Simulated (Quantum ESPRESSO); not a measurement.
## Quantum ESPRESSO run on F2 (C2/c, 4 atoms in the cell): self-consistent single point

Method of the run: PBEsol, GBRV 1.5 ultrasoft (PBESOL) pseudopotentials (plane waves; Quantum ESPRESSO 7.5).

Input:

```fortran
&control
 calculation = 'scf'
 outdir = './out'
 pseudo_dir = './'
 verbosity = 'high'
 tprnfor = .true.
 tstress = .true.
/
&system
 ibrav = 0
 nat = 4
 ntyp = 1
 ecutwfc = 40
 ecutrho = 200
 occupations = 'fixed'
 nbnd = 18
/
&electrons
 conv_thr = 1.0d-10
 mixing_beta = 0.7
/
ATOMIC_SPECIES
F     18.9984  f_pbesol_v1.4.uspp.F.UPF
CELL_PARAMETERS angstrom
   2.5563200000    -1.5840250000     0.0000000000
   2.5563200000     1.5840250000     0.0000000000
  -0.5621090000     0.0000000000     6.5977080000
ATOMIC_POSITIONS angstrom
F     3.5268898336    0.5060959875    3.9451654757
F     1.0236411664   -0.5060959875    2.6525425243
F     0.7425866664    0.5060959875    5.9513965243
F     3.8079443336   -0.5060959875    0.6463114757
K_POINTS automatic
10 10 4  0 0 0
```

Output, abridged:

```
     Message from routine setup:
     using ibrav=0 with symmetry is DISCOURAGED, use correct ibrav instead
     G-vector sticks info
     --------------------
     sticks:   dense  smooth     PW     G-vecs:    dense   smooth      PW
     Sum         457     367    121                17239    12315    2379

     bravais-lattice index     =            0
     lattice parameter (alat)  =       5.6830  a.u.
     unit-cell volume          =     360.5761 (a.u.)^3
     number of atoms/cell      =            4
     number of atomic types    =            1
     number of electrons       =        28.00
     number of Kohn-Sham states=           18
     kinetic-energy cutoff     =      40.0000  Ry
     charge density cutoff     =     200.0000  Ry
     scf convergence threshold =      1.0E-10
     mixing beta               =       0.7000
     number of iterations used =            8  plain     mixing
     Exchange-correlation= SLA  PW   PSX  PSC
                           (   1   4  10   8   0   0   0)

     crystal axes: (cart. coord. in units of alat)
               a(1) = (   0.850036  -0.526725   0.000000 )
               a(2) = (   0.850036   0.526725   0.000000 )
               a(3) = (  -0.186914   0.000000   2.193891 )

     reciprocal axes: (cart. coord. in units 2 pi/alat)
               b(1) = (  0.588211 -0.949262  0.050114 )
               b(2) = (  0.588211  0.949262  0.050114 )
               b(3) = ( -0.000000  0.000000  0.455811 )

     ./f_pbesol_v1.4.uspp.F.UPF
     Pseudo is Ultrasoft, Zval =  7.0
     Using radial grid of  799 points,  4 beta functions with:
     Q(r) pseudized with  8 coefficients,  rinner =    0.950   0.950   0.950

     atomic species   valence    mass     pseudopotential
     F                 7.00    18.99840     F ( 1.00)

      4 Sym. Ops., with inversion, found ( 2 have fractional translation)

   Cartesian axes

     site n.     atom                  positions (alat units)
         1        F      tau(   1) = (   1.1727727   0.1682887   1.3118591  )
         2        F      tau(   2) = (   0.3403844  -0.1682887   0.8820319  )
         3        F      tau(   3) = (   0.2469273   0.1682887   1.9789774  )
         4        F      tau(   4) = (   1.2662298  -0.1682887   0.2149136  )

   Crystallographic axes

     site n.     atom                  positions (cryst. coord.)
         1        F      tau(   1) = (  0.5958300  0.9153300  0.5979600  )
         2        F      tau(   2) = (  0.4041700  0.0846700  0.4020400  )
         3        F      tau(   3) = (  0.0846700  0.4041700  0.9020400  )
         4        F      tau(   4) = (  0.9153300  0.5958300  0.0979600  )

     number of k points=   117
                       cart. coord. in units 2pi/alat
        k(    1) = (   0.0000000   0.0000000   0.0000000), wk =   0.0050000
        k(    2) = (   0.0000000   0.0000000   0.1139528), wk =   0.0100000
        k(    3) = (   0.0000000   0.0000000  -0.2279056), wk =   0.0050000
   [... 114 lines left out ...]

     Dense  grid:    17239 G-vectors     FFT dimensions: (  25,  25,  60)

     Smooth grid:    12315 G-vectors     FFT dimensions: (  24,  24,  54)

     Initial potential from superposition of free atoms

     Self-consistent Calculation

     iteration #  1     ecut=    40.00 Ry     beta= 0.70
     Davidson diagonalization with overlap

---- Real-time Memory Report at c_bands before calling an iterative solver
           100 MiB given to the printing process from OS
            66 MiB allocation reported by mallinfo(arena+hblkhd)
------------------
     ethr =  1.00E-02,  avg # of iterations =  5.2

     Threshold (ethr) on eigenvalues was too large:
     Diagonalizing with lowered threshold

     Davidson diagonalization with overlap

---- Real-time Memory Report at c_bands before calling an iterative solver
           111 MiB given to the printing process from OS
            78 MiB allocation reported by mallinfo(arena+hblkhd)
------------------
     ethr =  9.39E-04,  avg # of iterations =  1.0

     total energy              =    -193.40165214 Ry
     estimated scf accuracy    <       0.26173056 Ry

     iteration #  2     ecut=    40.00 Ry     beta= 0.70
     Davidson diagonalization with overlap

---- Real-time Memory Report at c_bands before calling an iterative solver
           113 MiB given to the printing process from OS
            79 MiB allocation reported by mallinfo(arena+hblkhd)
------------------
     ethr =  9.35E-04,  avg # of iterations =  1.0

     total energy              =    -193.41631434 Ry
     estimated scf accuracy    <       0.01389430 Ry

     iteration #  3     ecut=    40.00 Ry     beta= 0.70
     Davidson diagonalization with overlap

---- Real-time Memory Report at c_bands before calling an iterative solver
           113 MiB given to the printing process from OS
            79 MiB allocation reported by mallinfo(arena+hblkhd)
------------------
     ethr =  4.96E-05,  avg # of iterations =  2.9

     total energy              =    -193.41718940 Ry
     estimated scf accuracy    <       0.00049927 Ry

   [... 3 blocks of this kind left out ...]

     iteration #  7     ecut=    40.00 Ry     beta= 0.70
     Davidson diagonalization with overlap

---- Real-time Memory Report at c_bands before calling an iterative solver
           113 MiB given to the printing process from OS
            81 MiB allocation reported by mallinfo(arena+hblkhd)
------------------
     ethr =  1.41E-11,  avg # of iterations =  2.0

     total energy              =    -193.41726173 Ry
     estimated scf accuracy    <          1.3E-10 Ry

     iteration #  8     ecut=    40.00 Ry     beta= 0.70
     Davidson diagonalization with overlap

---- Real-time Memory Report at c_bands before calling an iterative solver
           113 MiB given to the printing process from OS
            81 MiB allocation reported by mallinfo(arena+hblkhd)
------------------
     ethr =  4.78E-13,  avg # of iterations =  2.0

     End of self-consistent calculation

          k = 0.0000 0.0000 0.0000 (  1547 PWs)   bands (ev):

   -27.5074 -27.3120 -21.2435 -20.6780  -9.3495  -8.2190  -5.7241  -5.6392
    -5.5436  -5.4929  -2.9067  -2.5870  -2.4700  -2.4117   0.2085   1.3393
     7.3926   9.8306

     occupation numbers
     1.0000   1.0000   1.0000   1.0000   1.0000   1.0000   1.0000   1.0000
     1.0000   1.0000   1.0000   1.0000   1.0000   1.0000   0.0000   0.0000
     0.0000   0.0000

          k = 0.0000 0.0000 0.1140 (  1542 PWs)   bands (ev):

   -27.4802 -27.3421 -21.1619 -20.7623  -9.1985  -8.4054  -5.6922  -5.6223
    -5.5363  -5.5004  -2.8802  -2.6473  -2.4615  -2.4205   0.3722   1.1657
     7.6441   9.1668

     occupation numbers
     1.0000   1.0000   1.0000   1.0000   1.0000   1.0000   1.0000   1.0000
     1.0000   1.0000   1.0000   1.0000   1.0000   1.0000   0.0000   0.0000
     0.0000   0.0000

   [... 115 blocks of this kind left out ...]

     highest occupied, lowest unoccupied level (ev):    -2.4117    0.2085

!    total energy              =    -193.41726173 Ry
     estimated scf accuracy    <          4.2E-12 Ry

     The total energy is the sum of the following terms:
     one-electron contribution =    -113.88500856 Ry
     hartree contribution      =      69.45469376 Ry
     xc contribution           =     -35.97363061 Ry
     ewald contribution        =    -113.01331632 Ry

     convergence has been achieved in   8 iterations

     Forces acting on atoms (cartesian axes, Ry/au):

     atom    1 type  1   force =     0.00009924    0.00242989   -0.00440865
     atom    2 type  1   force =    -0.00009924   -0.00242989    0.00440865
     atom    3 type  1   force =    -0.00009924    0.00242989    0.00440865
     atom    4 type  1   force =     0.00009924   -0.00242989   -0.00440865

     Total force =     0.010070     Total SCF correction =     0.000010

          total   stress  (Ry/bohr**3)                   (kbar)     P=        1.84
   0.00004915   0.00000000   0.00000889            7.23        0.00        1.31
   0.00000000   0.00003218   0.00000000            0.00        4.73        0.00
   0.00000889   0.00000000  -0.00004387            1.31        0.00       -6.45

   JOB DONE.
```

The run converged in 8 iterations.

The starting cell comes from a database of computed structures (which also holds hypothetical and non-ambient phases and stackings), without a prior relaxation at this level.
